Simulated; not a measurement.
# How LaYO2F2 (model structure) absorbs and reflects light, part 2 of 3

What colour and refractive index does LaYO2F2 (model structure) have at this level of theory? The structure is a model built here, which may or may not match a known phase. It was built so: 1 of the 2 La atoms of the cell replaced by Y in the P4/nmm structure of LaOF.

DFT, PBE, plane-wave PAW, default files, scalar-relativistic, independent-particle optical response without local fields.

So far: Set-up; Relaxation. The relaxed cell has a = 3.973, c = 5.708 Å (conventional setting).

## Step 3: Ground state and bands

First the ground state: is it a metal or has it a gap?

This step: DFT, PBE, plane-wave PAW, default files, scalar-relativistic, ground state.

File input.yaml:

```yaml
crystal:
  lattice:
    - [3.97343837, 0.0, 0.0]
    - [0.0, 3.97343837, 0.0]
    - [0.0, 0.0, 5.7076247346]
  atoms:
    - { symbol: La, position: [0.0, 0.5, 0.7142275602] }
    - { symbol: "Y", position: [0.5, 0.0, 0.2908634744] }
    - { symbol: F, position: [0.5, 0.5, 0.0105559981] }
    - { symbol: F, position: [0.0, 0.0, 0.0105559981] }
    - { symbol: O, position: [0.5, 0.5, 0.4868984847] }
    - { symbol: O, position: [0.0, 0.0, 0.4868984847] }
kpoints:
  mp_grid: { grid: [6, 6, 4] }
  band_path:
    path:
      - [[0.0, 0.0, 0.0], [0.0, 0.5, 0.0], [0.5, 0.5, 0.0], [0.0, 0.0, 0.0], [0.0, 0.0, 0.5], [0.0, 0.5, 0.5], [0.5, 0.5, 0.5], [0.0, 0.0, 0.5]]
      - [[0.0, 0.5, 0.0], [0.0, 0.5, 0.5]]
      - [[0.5, 0.5, 0.0], [0.5, 0.5, 0.5]]
    npoints: 7
scf:
  occupations: { method: fermi_dirac, width: 0.05 }
  n_extra_bands: 10
hamiltonian:
  xc: pbe
  pseudopotentials: { kind: paw }
output:
  forces: true
  stress: true
  populations: true
  write_bands: true
```

Started as:

```
$ dft run input.yaml --threads 2 --pin off --max-ram 5120MiB --backend cpu --events-out ev --progress --plain --runs-dir out
```

Numbers of over 12 decimals in the logs are rounded to 6 here.

Output:

```text
La: projections on atomic orbitals take those of the free atom [Kr 4d10] 4f0 5s2 5p6 5d1 6s2, of charge +0.00 (hamiltonian.pseudopotentials.projection_atoms); the dataset's partial waves leave at most 1.9e-5 of an orbital's norm unspanned inside its sphere
[...]
Crystal: 6 atoms, lattice volume = 90.113 Å³
Basis set: ecut = 420 eV, 1779 PW (Γ), exchange–correlation on 54×54×80 points (8 copies of the dense FFT grid, shifted against one another)
Bands: 34, of which v1, the nominal top of the filled ones, is band 24 counted from 1 (23 counted from 0)
Symmetry: 8 space group operations
[...]
k-points: 30 of 144 (time reversal used)
[...]
SCF iter   1: F=—  HF=-12862.862214 eV  |F-HF|=—  |Δ(HF+E_count)|=         —  Δρ=1.58e-3  dr2=9.37e-4  ethr=1.77e-3  ⟨swp⟩=5.2  Hψ=3892  notcnv=0
[...]
SCF iter   7: F=-12862.863946 eV  HF=-12862.863946 eV  |F-HF|=7.12e-8  |Δ(HF+E_count)|=   1.62e-7  Δρ=7.30e-6  dr2=5.06e-8  ethr=2.08e-10  ⟨swp⟩=8.3  Hψ=4322  notcnv=0
SCF 1 converged in 7 iterations: F = -12862.863946 eV  dr2 = 5.06e-8
[...]
NSCF: frozen V_eff on 66 k-points
SCF converged after 7 iterations
Free energy (F): -12862.863946 eV
[...]
Internal energy: -12862.863946 eV  (E = F + TS)
E sigma→0 (E₀):  -12862.863946 eV
Fermi energy:    10.197281 eV
[...]
--- Forces (eV/Å), atoms counted from 1 ---
  atom   1  La     0.00000000     0.00000000    -0.00072245
  atom   2  Y      0.00000000     0.00000000     0.00080968
  atom   3  F     -0.00000000     0.00000000     0.00024254
  atom   4  F      0.00000000     0.00000000     0.00024254
  atom   5  O      0.00000000     0.00000000    -0.00040679
  atom   6  O     -0.00000000     0.00000000    -0.00040679
  max |Σ_I F_I| component: 2.41e-4 eV/Å
--- Stress (GPa, compression-positive) ---
       -0.004503       0.000000      -0.000000
        0.000000      -0.004503       0.000000
       -0.000000       0.000000      -0.004699
  P = ⅓ Tr σ = -0.0046 GPa (-0.046 kbar)
--- Band table (eV; the first three rows and the last of 30) ---
  k-point 0: bands = [... 20 lower, 6.4999, 6.8393, 7.6232, 7.6232, 12.4951, 13.2195, 13.4258, 13.4469, ... 6 higher]
  k-point 1: bands = [... 20 lower, 6.1291, 6.4804, 7.6830, 7.6830, 12.7471, 13.1752, 13.4414, 13.4414, ... 6 higher]
  k-point 2: bands = [... 20 lower, 6.0900, 6.0900, 7.7394, 7.7394, 12.9820, 13.1413, 13.4362, 13.4362, ... 6 higher]
  k-point 29: bands = [... 20 lower, 7.3846, 7.4594, 7.4594, 7.5328, 12.6890, 12.9336, 13.3313, 13.3313, ... 6 higher]
--- Löwdin populations: 6 sites ---
  site symbol       q [e]
     0     La     10.0089
     1      Y      9.7291
     2      F      7.4727
     3      F      7.4727
     4      O      6.5976
     5      O      6.5976
  spilling = 0.002527 (of n_electrons = 48.000000)
```

It took 2.5 s on 2 threads of AMD EPYC 9R45, shared host; peak memory 0.51 GiB; 4.8 s of CPU time.

The column dr2 measures how far the density is from self-consistency, as an energy; F and HF (Harris–Foulkes) agree once it is small.

This step gave:

| Property | Result |
| --- | --- |
| free energy | -12862.8639 eV |
| Fermi energy | 10.20 eV |
| gap by band count | 4.462 eV |
| electrons | 48 |
| symmetry operations | 8 |
| pressure | -0.004568 GPa |
| gap on the k-mesh | 4.462 eV |
| volume | 90.11 Å³ |
| gap on the path | 4.432 eV |
| least direct gap on the path | 4.736 eV |

There is a gap, 4.43 eV on the path, so no carriers' term is needed. The cell is left with a pressure of 0.0 GPa after its relaxation.

The electronic bands at the labelled points (eV, zero at the Fermi level; v1 is the highest filled band, c1 the lowest empty one):

```
          point     v4     v3     v2     v1    c1    c2    c3    c4
              Γ  -3.70  -3.36  -2.57  -2.57  2.30  3.02  3.23  3.25
0.43 of the way  -3.51  -3.38  -2.93  -2.62  2.60  3.08  3.12  3.24
              X  -3.76  -3.59  -3.07  -2.53  2.46  3.14  3.18  3.18
0.43 of the way  -3.39  -3.36  -2.87  -2.48  2.43  3.04  3.13  3.17
              M  -2.79  -2.74  -2.74  -2.65  2.17  2.98  3.12  3.12
0.43 of the way  -3.53  -3.27  -3.08  -2.33  2.52  3.04  3.18  3.19
              Γ  -3.70  -3.36  -2.57  -2.57  2.30  3.02  3.23  3.25
0.43 of the way  -3.98  -3.63  -2.53  -2.53  2.49  2.99  3.25  3.25
              Z  -4.11  -4.11  -2.46  -2.46  2.79  2.94  3.24  3.24
0.57 of the way  -3.98  -3.74  -2.98  -2.55  2.86  3.08  3.10  3.25
              R  -3.78  -3.37  -3.14  -2.73  2.80  3.12  3.19  3.19
0.43 of the way  -3.59  -3.27  -2.91  -2.52  2.65  2.88  3.15  3.23
              A  -2.81  -2.74  -2.74  -2.66  2.49  2.74  3.13  3.13
0.43 of the way  -3.64  -3.41  -3.33  -2.26  2.61  2.89  3.19  3.24
              Z  -4.11  -4.11  -2.46  -2.46  2.79  2.94  3.24  3.24
      jump to X  -3.76  -3.59  -3.07  -2.53  2.46  3.14  3.18  3.18
0.57 of the way  -3.80  -3.45  -3.12  -2.66  2.66  3.15  3.17  3.19
              R  -3.78  -3.37  -3.14  -2.73  2.80  3.12  3.19  3.19
      jump to M  -2.79  -2.74  -2.74  -2.65  2.17  2.98  3.12  3.12
0.57 of the way  -2.81  -2.74  -2.74  -2.66  2.35  2.81  3.13  3.13
              A  -2.81  -2.74  -2.74  -2.66  2.49  2.74  3.13  3.13
```

## Step 4: Spectrum

With the density converged, the vertical transitions are summed over the zone.

This step: DFT, PBE, plane-wave PAW, default files, scalar-relativistic, independent-particle optical response without local fields.

input.yaml, the sections that differ from step 3:

```yaml
kpoints:
  mp_grid: { grid: [6, 6, 4] }
scf:
  occupations: { method: fixed }
output:
  optics:
    e_range: [0, 30]
    de: 0.05
    sigma: 0.1
    nscf_kmesh: { grid: [6, 6, 6] }
    bands: auto
# crystal, hamiltonian: as in step 3
```

Output:

```text
[...]
Crystal: 6 atoms, lattice volume = 90.113 Å³
Basis set: ecut = 420 eV, 1779 PW (Γ)
Bands: 30, of which v1, the nominal top of the filled ones, is band 24 counted from 1 (23 counted from 0)
Symmetry: 8 space group operations
[...]
k-points: 30 of 144 (time reversal used)
[...]
SCF iter   1: F=—  HF=-12862.862212 eV  |F-HF|=—  |Δ(HF+E_count)|=         —  Δρ=1.56e-3  dr2=9.12e-4  ethr=1.77e-3  ⟨swp⟩=4.0  Hψ=3013  notcnv=0  defer=55
[...]
SCF iter  10: F=-12862.864081 eV  HF=-12862.864081 eV  |F-HF|=1.82e-12  |Δ(HF+E_count)|=  3.17e-10  Δρ=4.98e-8  dr2=2.74e-12  ethr=1.00e-12  ⟨swp⟩=8.6  Hψ=3897  notcnv=0
SCF 1 converged in 10 iterations: F = -12862.864081 eV  dr2 = 2.74e-12
[...]
output.optics: what the bands over the 108 summed would add to eps1, eps2 and the energy-loss function is held between a lower and an upper bound (6 Lanczos steps). eps1, eps2 and their loss function (loss_summed_bands) are given on every row as the summed bands alone make them. Along an axis, on a row where the two bounds hold the loss function to about 1 % of the greater of itself and 0.5 % of |1/eps|, its cell (loss_completed) is given, with the completed eps1 and eps2 that it is formed of (a cell that is left empty reads nan in the table and null in the record). The two bounds hold it so along every axis on all 601 rows up to 30.000 eV. [rest of the remark cut]
SCF converged after 10 iterations
Free energy (F): -12862.864081 eV
[...]
Internal energy: -12862.864081 eV  (E = F + TS)
E sigma→0 (E₀):  -12862.864081 eV
Fermi energy:    7.905352 eV
[...]
--- Band table (eV; the first three rows and the last of 30) ---
  k-point 0: bands = [... 20 lower, 6.5000, 6.8394, 7.6233, 7.6233, 12.4954, 13.2195, 13.4260, 13.4469, ... 2 higher]
  k-point 1: bands = [... 20 lower, 6.1292, 6.4805, 7.6832, 7.6832, 12.7474, 13.1752, 13.4415, 13.4415, ... 2 higher]
  k-point 2: bands = [... 20 lower, 6.0901, 6.0901, 7.7396, 7.7396, 12.9822, 13.1414, 13.4362, 13.4362, ... 2 higher]
  k-point 29: bands = [... 20 lower, 7.3847, 7.4595, 7.4595, 7.5329, 12.6893, 12.9337, 13.3313, 13.3313, ... 2 higher]
```

The job ended after 29 s (2 threads; peak memory 1.6 GiB).

Read-outs, printed or worked out from the files:

```
electronic dielectric constant ε∞, mean over x, y and z (by symmetry where fewer were run) : 3.691
absorption onset, first axis (α over 10⁴ cm⁻¹, or the direct gap if that lies higher)      : 4.766 eV
main peak of Im epsilon, first axis                                                        : 9.294 eV
least direct gap on the mesh                                                               : 4.766 eV
bands summed                                                                               : 108
spectra valid up to                                                                        : 44.94 eV
program's estimate of the k-sum error in Im epsilon                                        : 0.21 %
electrons in the f-sum                                                                     : 36.81
```

The Im ε has structure finer than the step of the table below, so its rows give means over 0.5 eV, whole bins alone (the curve runs from 0 to 30 eV). Peaks (eV: height): E ∥ x or y 8.20: 6.08, 9.30: 7.06, 20.60: 2.48, 26.30: 2.05; E ∥ z 6.70: 3.69, 7.85: 4.32, 9.20: 7.26, 10.35: 5.75, 23.40: 2.64, 27.25: 2.02, 28.90: 1.94.

The Im ε by photon energy; means over each step:

```
photon energy (eV)  E ∥ x or y   E ∥ z
               4.0           0       0
               4.5      0.0147  3.1e-4
               5.0       0.964  0.0528
               5.5        2.20   0.603
               6.0        2.38    1.60
               6.5        3.14    2.56
               7.0        3.13    2.97
               7.5        3.19    2.95
               8.0        5.11    3.82
               8.5        5.09    3.77
               9.0        5.13    6.45
               9.5        6.61    5.71
              10.0        5.97    4.57
              10.5        4.16    5.01
              11.0        2.17    3.60
              11.5        1.30    2.07
              12.0        1.26    1.55
              12.5        1.01   0.980
              13.0       0.774   0.936
              13.5       0.989   0.941
              14.0       0.849   0.712
              14.5       0.544   0.664
              15.0       0.498   0.640
              15.5       0.542   0.451
              16.0       0.645   0.452
              16.5       0.748   0.717
              17.0        1.04   0.936
              17.5       0.792   0.667
              18.0        1.33    1.17
              18.5        1.52    2.15
              19.0        1.79    1.92
              19.5        2.00    2.11
              20.0        1.96    1.90
              20.5        2.28    2.00
              21.0        1.98    1.86
              21.5        2.06    1.68
              22.0        2.25    1.82
              22.5        1.62    1.84
              23.0        1.45    2.05
              23.5        1.30    1.83
              24.0       0.797   0.903
              24.5       0.719   0.840
              25.0       0.914    1.12
              25.5        1.14    1.08
              26.0        1.21    1.40
              26.5        1.73    1.67
              27.0        1.25    1.68
              27.5        1.34    1.48
              28.0        1.27    1.14
              28.5        1.39    1.29
              29.0       0.994    1.32
              29.5       0.781   0.508
```

The Re ε by photon energy:

```
photon energy (eV)  E ∥ x or y    E ∥ z
                 0        3.78     3.52
                 1        3.81     3.55
                 2        3.93     3.63
                 3        4.17     3.81
                 4        4.67     4.12
                 5        6.19     4.86
                 6        5.40     6.10
                 7        4.25     4.81
                 8        5.67     3.77
                 9        3.89     4.25
                10      -0.534     1.55
                11       -1.59   -0.799
                12      -0.198   -0.559
                13       0.554    0.386
                14       0.514    0.614
                15        1.07    0.993
                16        1.49     1.54
                17        1.50     1.84
                18        2.28     2.69
                19        2.20     1.65
                20        1.71     1.28
                21       0.866    0.930
                22       0.276    0.771
                23       0.155    0.259
                24       0.273    0.267
                25        1.04    0.912
                26        1.09    0.895
                27       0.381    0.440
                28       0.375    0.374
                29     -0.0806    -1.01
                30      0.0471  -0.0617
```

Values under 1 per cm are given as 1. Absorption coefficient against photon energy:

```
photon energy (eV)  E ∥ x or y (1/cm)  E ∥ z (1/cm)
              0.00                  1             1
              1.00                  1             1
              2.00                  1             1
              3.00                  1             1
              4.00                  1             1
              5.00              1.3e5          4982
              6.00              2.5e5         1.8e5
              7.00              5.0e5         5.0e5
              8.00              8.6e5         7.8e5
              9.00              9.6e5         1.2e6
             10.00              1.8e6         1.2e6
             11.00              1.6e6         1.7e6
             12.00              1.1e6         1.3e6
             13.00              5.3e5         6.8e5
             14.00              6.8e5         5.6e5
             15.00              3.5e5         4.7e5
             16.00              4.3e5         3.1e5
             17.00              7.2e5         6.4e5
             18.00              7.8e5         5.4e5
             19.00              1.0e6         1.3e6
             20.00              1.4e6         1.4e6
             21.00              1.7e6         1.6e6
             22.00              2.2e6         1.7e6
             23.00              1.8e6         2.2e6
             24.00              1.3e6         1.4e6
             25.00              1.1e6         1.3e6
             26.00              1.2e6         1.7e6
             27.00              1.8e6         2.1e6
             28.00              1.9e6         1.9e6
             29.00              2.2e6         3.4e6
             30.00              1.5e6         1.5e6
```

The reflectivity at normal incidence has structure finer than the step of the table below, so its rows give means over 0.5 eV, whole bins alone (the curve runs from 0 to 30 eV). Peaks (eV: height): E ∥ x or y 8.20: 27.1, 10.80: 46.0, 22.35: 23.5, 23.55: 23.1, 26.65: 15.9, 27.50: 16.1, 29.65: 30.2; E ∥ z 7.80: 22.4, 9.35: 32.6, 11.45: 40.6, 12.20: 31.8, 23.55: 32.3, 27.65: 25.0, 29.10: 44.3.

The reflectivity at normal incidence by photon energy; means over each step:

```
photon energy (eV)  E ∥ x or y (%)  E ∥ z (%)
               0.5            10.3       9.30
               1.0            10.4       9.38
               1.5            10.6       9.52
               2.0            10.9       9.73
               2.5            11.2       10.0
               3.0            11.7       10.4
               3.5            12.5       10.9
               4.0            13.5       11.6
               4.5            15.4       12.5
               5.0            18.3       14.1
               5.5            19.4       16.9
               6.0            18.6       18.5
               6.5            19.2       19.3
               7.0            18.3       18.2
               7.5            19.5       18.8
               8.0            25.0       19.9
               8.5            24.2       21.0
               9.0            24.0       28.5
               9.5            31.2       30.1
              10.0            36.1       24.7
              10.5            42.3       33.6
              11.0            43.6       33.9
              11.5            33.5       38.2
              12.0            21.2       28.2
              12.5            17.3       20.3
              13.0            7.55       9.70
              13.5            6.81       8.84
              14.0            6.76       4.89
              14.5            2.82       2.96
              15.0            1.40       2.28
              15.5            1.74       1.24
              16.0            2.49       1.87
              16.5            3.53       3.58
              17.0            4.67       4.40
              17.5            3.93       3.80
              18.0            7.38       7.88
              18.5            7.62       11.3
              19.0            9.35       9.96
              19.5            10.9       11.5
              20.0            10.4       10.5
              20.5            13.4       11.9
              21.0            12.7       11.4
              21.5            12.7       10.2
              22.0            17.6       11.6
              22.5            18.7       11.4
              23.0            14.4       15.6
              23.5            19.8       26.0
              24.0            11.4       13.8
              24.5            5.90       7.63
              25.0            4.47       6.21
              25.5            6.88       7.96
              26.0            6.21       7.67
              26.5            14.8       13.2
              27.0            11.1       13.3
              27.5            14.5       23.3
              28.0            11.6       14.1
              28.5            19.9       15.6
              29.0            21.4       34.2
              29.5            26.3       40.5
```

The loss function −Im 1/ε at q → 0 has structure finer than the step of the table below, so its rows give means over 1 eV, whole bins alone (the curve runs from 0 to 30 eV). Peaks (eV: height): E ∥ x or y 12.8: 1.30, 23.9: 1.22, 27.7: 0.891, 29.9: 2.09; E ∥ z 12.6: 1.08, 23.9: 1.23, 25.5: 0.870, 27.8: 1.15.

Table of loss function −Im 1/ε at q → 0 by energy loss; means over each step:

```
energy loss (eV)  E ∥ x or y    E ∥ z
               4           0        0
               5      0.0235  0.00251
               6      0.0737   0.0438
               7      0.0979   0.0890
               8       0.105    0.107
               9       0.141    0.116
              10       0.165    0.196
              11       0.323    0.256
              12       0.797    0.629
              13       0.935    0.944
              14       0.801    0.787
              15       0.385    0.471
              16       0.241    0.192
              17       0.254    0.225
              18       0.219    0.160
              19       0.268    0.300
              20       0.331    0.364
              21       0.412    0.446
              22       0.451    0.450
              23       0.667    0.439
              24        1.05    0.935
              25       0.619    0.657
              26       0.518    0.523
              27       0.686    0.570
              28       0.736    0.843
              29       0.950    0.720
```

At chosen wavelengths:

```
wavelength (nm)  n xy   k xy  R (%) xy     1/α xy   n z    k z  R (%) z      1/α z
            800  1.97  0.000      10.6  over 1 mm  1.89  0.000      9.5  over 1 mm
            633  1.98  0.000      10.8  over 1 mm  1.91  0.000      9.7  over 1 mm
            532  2.00  0.000      11.1  over 1 mm  1.92  0.000      9.9  over 1 mm
            405  2.05  0.000      11.8  over 1 mm  1.95  0.000     10.4  over 1 mm
            365  2.08  0.000      12.3  over 1 mm  1.98  0.000     10.8  over 1 mm
            248  2.50  0.253      18.8      78 nm  2.20  0.010     14.1     2.0 µm
            193  2.29  0.689      18.9      22 nm  2.39  0.406     17.9      38 nm
```

Rows near the edge hang on the gap, which this functional as a rule makes too small, and phonon-assisted absorption is left out.

A film 1 µm thick would pass 81 % of daylight and look colourless in transmission (x = 0.314, y = 0.330).

At 1064 nm the birefringence n(z) − n(x) is -0.071: the crystal is uniaxial negative at this level.

The f-sum over the summed bands holds 36.8 of the cell's 48 electrons outside the frozen cores. Up to 30 eV the strength has a mean oscillator energy of 12.9 eV, well above the main peak, so higher transitions carry much of it.

[end of part 2 of 3]

[Logs are printed without paths, hosts, clocks, repeated set-up lines and the standing remarks that a program may print on its own settings, such as how far it seeks lower states.]

[Hosts, paths, dates, database ids (printed as entryN), source tags and the programs' standing remarks are cut or masked in the printed files.]
